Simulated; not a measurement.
A self-consistent single point of Re3P (P1, 4 atoms in the cell) with the unnamed code

Level of theory: PBEsol, default PAW files made with PBE (plane waves; the unnamed code).

The input file:

Input for the unnamed code:
```yaml
crystal:
  lattice:
    - [0.00000000, 3.29421300, 3.29421300]
    - [3.29421300, 0.00000000, 3.29421300]
    - [3.29421300, 3.29421300, 0.00000000]
  atoms:
    - { symbol: P, position: [0.00270200, 0.00787800, -0.00871600] }
    - { symbol: Re, position: [0.48718000, 0.50446300, 0.51195300] }
    - { symbol: Re, position: [0.26506200, 0.23797300, 0.24483300] }
    - { symbol: Re, position: [0.74505700, 0.74968700, 0.75193000] }
kpoints:
  mp_grid: { grid: [7, 7, 7], shift: [0.5, 0.5, 0.5] }
hamiltonian:
  xc: pbesol
  pseudopotentials: { kind: paw }
scf:
  occupations: { method: cold, width: 0.272 }
output:
  forces: true
  eigenvalues: true
  stress: true
```

Output (repeated stretches shortened):

```
WARN basis.ecutwfc = 420 eV, the default
WARN dft: RAYON_NUM_THREADS=1 ignored (pool sized by the plan → 1); use --threads N
Pseudopotentials: kind: paw
Pseudopotential: P, paw, valence charge 5
Pseudopotential: Re, paw, valence charge 15
Crystal: 4 atoms, lattice volume = 71.497 Å³
Basis set: ecut = 420 eV, 1411 PW (Γ), exchange–correlation on 64×64×64 points (8 copies of the dense FFT grid, shifted against one another)
Bands: 30, of which v1, the nominal top of the filled ones, is band 25 counted from 1 (24 counted from 0)
Symmetry: 1 space group operations
Space group: P1 (ITA 1), of the structure as read, at distance tolerance 4.2e-5 Å
k-points: 172 of 343 (time reversal used)
PAW frozen core: P, regenerated for the run's functional, and the local potential with it
PAW frozen core: Re, regenerated for the run's functional, and the local potential with it
Initial density: superposition of atomic densities (neutral atoms: chi_scale 0, normalization atom), corrected by the library's trained network
Initial wavefunctions: pseudopotential atomic-orbital guess
Eigensolver: davidson
Functional: x = pbesol(κ = 0.804, μ = 0.12345679012345678), c = pbesol(β = 0.046)
SCF iter   1: F=—  HF=-32947.902587 eV  |F-HF|=—  |Δ(HF+E_count)|=         —  Δρ=1.80e-2  dr2=5.10e-1  ethr=1.77e-3  ⟨swp⟩=5.0  Hψ=18327  notcnv=0
all-band conjugate gradients solve this SCF's bands
preconditioner: auto → Kerker (q_TF=auto, 2.570 Å⁻¹)
SCF iter   2: F=—  HF=-32947.864552 eV  |F-HF|=—  |Δ(HF+E_count)|=   3.80e-2  S|Δr|=    0.00e0  Δρ=8.37e-3  dr2=1.07e-1  ethr=1.02e-3  ⟨swp⟩=1.0  Hψ=6536  notcnv=0
SCF iter   3: F=—  HF=-32947.853742 eV  |F-HF|=—  |Δ(HF+E_count)|=   1.08e-2  S|Δr|=    0.00e0  Δρ=1.01e-3  dr2=4.91e-4  ethr=2.14e-4  ⟨swp⟩=2.0  Hψ=5737  notcnv=0
SCF iter   4: F=—  HF=-32947.853696 eV  |F-HF|=—  |Δ(HF+E_count)|=   4.68e-5  S|Δr|=    0.00e0  Δρ=1.80e-4  dr2=4.17e-5  ethr=9.82e-7  ⟨swp⟩=2.0  Hψ=7342  notcnv=0
SCF iter   5: F=—  HF=-32947.853693 eV  |F-HF|=—  |Δ(HF+E_count)|=   2.50e-6  S|Δr|=    0.00e0  Δρ=2.83e-5  dr2=4.27e-7  ethr=8.33e-8  ⟨swp⟩=2.0  Hψ=5836  notcnv=0
SCF iter   6: F=-32947.853693 eV  HF=-32947.853693 eV  |F-HF|=1.62e-8  |Δ(HF+E_count)|=   3.32e-8  S|Δr|=    0.00e0  Δρ=4.98e-6  dr2=2.54e-8  ethr=2.00e-10  ⟨swp⟩=5.3  Hψ=20137  notcnv=0
SCF 1 converged in 6 iterations: F = -32947.853693 eV  dr2 = 2.54e-8
SCF converged after 6 iterations
Stability not checked (fill_not_monotonic)
Free energy (F): -32947.853693 eV
Harris-Foulkes:  -32947.853693 eV  (|F-HF|=1.62e-8)
Internal energy: -32947.886168 eV  (E = F + TS)
E sigma→0 (E₀):  -32947.864518 eV
Entropy (-TS):   0.032474 eV (8.119 meV/atom)
Fermi energy:    16.488203 eV
--- Per-component energies (eV) ---
  E_band       = -502.529489
  E_kinetic    = 1657.756266
  E_local      = -3306.932863  (includes V_loc(G=0)·N_el)
  E_nonlocal   = 191.448040
  E_hartree    = 1175.753819
  E_xc         = -1249.800849
  E_vxc        = -953.842655  (∫ρ·V_xc dr)
  E_paw        = -26146.176801  (= ΣΔE_a)
  E_vpaw       = -442.467043  (= ΣTr[D̂ρ^β])
  E_aug_tail   = -0.000219  (compensation charges beyond the density's cutoff)
  E_ewald      = -5270.679440
  E_core_change = 0.745881  (= ΣΔE_core)
  E_smearing   = 0.032474  (= −TS)
  E_closure    = 0.000000  (closes the sum)
  Σ components = -32947.853693   (vs F -32947.853693, Δ=0.00e0)
--- Forces (eV/Å), atoms counted from 1 ---
  atom   1  P      0.14813274    -0.14080575     0.13866673
  atom   2  Re     0.12821895    -0.04903126    -0.01863407
  atom   3  Re     0.02875400    -0.01384390    -0.11944962
  atom   4  Re    -0.30513071     0.20368470    -0.00056797
  max |Σ_I F_I| component: 2.50e-5 eV/Å
--- Stress (GPa, compression-positive) ---
      -43.521332       0.210992       0.237074
        0.210992     -43.489457      -0.172007
        0.237074      -0.172007     -43.613660
  P = ⅓ Tr σ = -43.5415 GPa (-435.415 kbar)
  The stress holds the Pulay correction. Without it, at fixed plane waves, as pw.x and ABINIT print it: P = -43.6262 GPa
--- Band table (eV; the first three rows and the last of 172) ---
  k-point 0: bands = ["-63.8112", "-63.6468", "-63.6415", "-25.7151", "-25.6950", "-25.6765", "-25.4901", "-25.4754", "-25.4728", "-25.3360", "-25.3071", "-25.2892", "4.6137", "11.4554", "11.6729", "11.7464", "12.4374", "12.4489", "13.4446", [...]
  k-point 1: bands = ["-63.8099", "-63.6473", "-63.6422", "-25.7254", "-25.7039", "-25.6816", "-25.4821", "-25.4601", "-25.4503", "-25.3371", "-25.3257", "-25.2918", "4.8299", "10.7299", "11.5088", "11.8237", "12.6730", "12.9433", "13.6951", [...]
  k-point 2: bands = ["-63.8076", "-63.6483", "-63.6435", "-25.7353", "-25.7132", "-25.6922", "-25.4670", "-25.4414", "-25.4259", "-25.3639", "-25.3249", "-25.2961", "5.2542", "10.0791", "11.5099", "11.7043", "13.0944", "13.2569", "13.5198", [...]
  k-point 171: bands = ["-63.8063", "-63.6494", "-63.6438", "-25.7518", "-25.7142", "-25.6808", "-25.4617", "-25.4440", "-25.4351", "-25.3593", "-25.3227", "-25.2919", "5.6151", "9.5833", "11.6418", "11.6533", "13.2114", "13.4771", "13.5639", [...]
```

The run converged in 6 iterations.

The starting cell was generated: these elements placed on a structure prototype, without a prior relaxation; it need not be a known phase or ordering of this composition. Its atoms were displaced at random. Spin-orbit coupling is off. Spin polarisation is off. With a pressure of about -44 GPa the cell is away from its equilibrium volume at this level. The unnamed code's pressure includes its estimate of the finite-basis (Pulay) stress.
